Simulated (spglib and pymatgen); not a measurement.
## Ta₅Ga₃ in P6₃/mcm

Space group P6₃/mcm (No. 193); a = 7.7406 Å, b = 7.7406 Å, c = 5.2835 Å, α = 90.00°, β = 90.00°, γ = 120.00°

```csv
atom,site,symmetry,x,y,z
Ta,4d,3.2,0.3333,0.6667,0.0000
Ta,6g,m2m,0.2469,0.2469,0.7500
Ga,6g,m2m,0.3943,0.3943,0.2500
```

The cell is strained by -3 % along [111]; perpendicular directions and fractional coordinates are kept.

What space group results, and how do the sites split?

Monoclinic, point group 2/m (order 4, from 24), Pearson symbol mS32. Sites in one of the equivalent settings:

Space group C2/m (No. 12); a = 7.583 Å, b = 13.407 Å, c = 5.234 Å, α = 90.00°, β = 91.63°, γ = 90.00°

```
atom  site  symmetry       x       y       z
----  ----  --------  ------  ------  ------
Ta      4h         2  0.5000  0.1667  0.5000
Ta      4g         2  0.0000  0.3333  0.0000
Ta      8j         1  0.1235  0.1235  0.2500
Ta      4i         m  0.2469  0.0000  0.7500
Ga      8j         1  0.3028  0.3028  0.2500
Ga      4i         m  0.3943  0.0000  0.2500
```

Coordinates from mp-30668 of the Materials Project (computed, not measured). By spglib and pymatgen, symprec 0.01 Å.
